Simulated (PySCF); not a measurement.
C₂H₆BrFO₂Si, singlet, at a GFN2-xTB geometry, atoms displaced at random by about 0.08 Å a coordinate. Base run: PySCF with TPSS/STO-3G, gradient.

Here is a job for PySCF.
```python
from pyscf import gto, scf, dft

mol = gto.M(
    atom='''
C    -3.081072   -1.375175    1.253632
C    -1.731719   -0.321095    1.301348
O    -0.770081   -0.973780    0.634414
Si    0.749050   -0.323222    0.315453
O     1.693974   -1.493724    0.198432
F     1.208693    0.767611    1.509361
Br    0.549487    1.001552   -1.347667
H    -4.111494   -1.069988    1.412489
H    -2.966286   -1.897109    0.417816
H    -2.635901   -2.117107    1.926539
H    -1.802134    0.241216    2.056299
H    -2.250494    0.420007    0.392714
H     1.746359   -2.211193    0.487828
''',
    basis='sto-3g',
    charge=0,
    spin=0,
    verbose=4,
)

mf = dft.RKS(mol)
mf.xc = 'tpss'
mf.kernel()
g = mf.nuc_grad_method()
grad = g.kernel()
```

The coordinate followed is z of atom 12.

The base run was repeated with changes; each row names its change, and settings that it needs were set with it.

| change | dE/dx (Eh/bohr) | net force (Eh/bohr) |
|---|---|---|
| base | -0.052936 | 0.000379 |
| density fitting = on; auxbasis_response = off | -0.052853 | 0.003602 |
| grids.level = 0; grid_response = on | ___ | 0.000000 |
| conv_tol = 1e-4 | -0.052965 | 0.000379 |
| finite difference step (bohr) = 0.01; conv_tol = 1e-11 | -0.052922 | - |
| grids.level = 0; grid_response = off | -0.052843 | 0.027949 |
| conv_tol = 1e-11 | -0.052936 | 0.000379 |
| grids.level = 1; grid_response = off | -0.052933 | 0.003341 |
| grids.level = 1; grid_response = on | -0.052921 | 0.000000 |
| density fitting = on | -0.052916 | 0.000379 |
| grids.level = 5; grid_response = on | -0.052936 | 0.000000 |
| finite difference step (bohr) = 0.2; conv_tol = 1e-11 | -0.051569 | - |

### Question
Fill in the missing entries.

### Answer

- grids.level = 0; grid_response = on, dE/dx (Eh/bohr): -0.057148

The net force is zero for an exact gradient.
